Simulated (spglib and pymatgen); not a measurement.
Space group R-3c, hexagonal axes (No. 167); a = b = 4.9665 Å, c = 15.9181 Å, α = β = 90.00°, γ = 120.00°

```json
[
 {"atom": "Ag", "site": "6b", "symmetry": "-3.", "x": "0.0000", "y": "0.0000", "z": "0.0000"},
 {"atom": "C", "site": "6a", "symmetry": "32", "x": "0.0000", "y": "0.0000", "z": "0.2500"},
 {"atom": "O", "site": "18e", "symmetry": ".2", "x": "0.2592", "y": "0.2592", "z": "0.2500"}
]
```

Question: Generate every atomic position in the conventional cell.

Answer: 30 atoms, in fractional coordinates:

```
atom       x       y       z
----  ------  ------  ------
Ag    0.0000  0.0000  0.0000
Ag    0.0000  0.0000  0.5000
Ag    0.3333  0.6667  0.1667
Ag    0.3333  0.6667  0.6667
Ag    0.6667  0.3333  0.3333
Ag    0.6667  0.3333  0.8333
C     0.0000  0.0000  0.2500
C     0.0000  0.0000  0.7500
C     0.3333  0.6667  0.4167
C     0.3333  0.6667  0.9167
C     0.6667  0.3333  0.0833
C     0.6667  0.3333  0.5833
O     0.0000  0.2592  0.7500
O     0.0000  0.7408  0.2500
O     0.0741  0.4075  0.4167
O     0.0741  0.6667  0.9167
O     0.2592  0.0000  0.7500
O     0.2592  0.2592  0.2500
O     0.3333  0.4075  0.9167
O     0.3333  0.9259  0.4167
O     0.4075  0.0741  0.0833
O     0.4075  0.3333  0.5833
O     0.5925  0.6667  0.4167
O     0.5925  0.9259  0.9167
O     0.6667  0.0741  0.5833
O     0.6667  0.5925  0.0833
O     0.7408  0.0000  0.2500
O     0.7408  0.7408  0.7500
O     0.9259  0.3333  0.0833
O     0.9259  0.5925  0.5833
```

The structure is the DFT-relaxed one (GGA, GGA+U or r2SCAN) of Materials Project entry mp-753176. Analysis: spglib and pymatgen, 0.01 Å.
